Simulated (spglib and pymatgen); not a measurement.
```cif
data_Mg2O12V4
_chemical_formula_sum 'Mg2 V4 O12'
_space_group_name_H-M_alt 'C2/m'
_space_group_IT_number 12
_space_group_name_Hall '-C 2y'
_cell_length_a 9.76733
_cell_length_b 3.53531
_cell_length_c 7.05547
_cell_angle_alpha 90.000
_cell_angle_beta 106.116
_cell_angle_gamma 90.000
loop_
_atom_site_label
_atom_site_type_symbol
_atom_site_symmetry_multiplicity
_atom_site_Wyckoff_symbol
_atom_site_fract_x
_atom_site_fract_y
_atom_site_fract_z
_atom_site_occupancy
Mg1 Mg 2 c 0.50000 0.50000 0.50000 1
V1 V 4 i 0.22134 0.00000 0.17661 1
O1 O 4 i 0.21306 0.50000 0.08261 1
O2 O 4 i 0.07618 0.00000 0.25956 1
O3 O 4 i 0.36687 0.00000 0.37686 1
```

Q: Which lines does a powder of this crystal give with Co Kα radiation (λ = 1.79026 Å)?

A: Simulated powder pattern, Co Kα, λ = 1.79026 Å (kinematic, ideal powder, no thermal factors, no anomalous dispersion; the 30 strongest lines at most, above 1 %, up to 2θ = 90°):

```csv
2θ (°),d (Å),I/Imax (%),hkl
15.18,6.778,14,(001)
22.00,4.692,83,(200)
23.03,4.484,27,(-2 0 1)
30.19,3.437,100,(201)
30.63,3.389,13,(002)
31.40,3.308,18,(110)
32.47,3.201,62,(-2 0 2)
33.62,3.095,73,(-1 1 1)
36.42,2.865,85,(111)
44.35,2.372,17,(-3 1 1)
44.86,2.346,11,(400)
46.68,2.259,20,(003)+(112)
47.06,2.242,11,(-4 0 2)
51.83,2.048,7.9,(401)
54.43,1.957,19,(-1 1 3)
55.75,1.914,22,(-4 0 3)
58.04,1.845,8.7,(203)
58.67,1.827,6.3,(-3 1 3)
60.85,1.768,31,(020)
61.02,1.763,24,(312)
65.52,1.654,6.6,(220)
68.09,1.599,10,(-6 0 2)
69.42,1.572,17,(221)+(-1 1 4)
70.68,1.547,12,(-2 2 2)
71.47,1.533,12,(-3 1 4)
71.78,1.527,20,(-5 1 3)
76.14,1.452,22,(114)
76.94,1.439,9.8,(601)
80.03,1.392,5.9,(023)
87.14,1.299,10,(-4 2 3)
```

Structure: Materials Project mp-504510, relaxed with DFT. (spglib and pymatgen; tolerance 0.01 Å.)
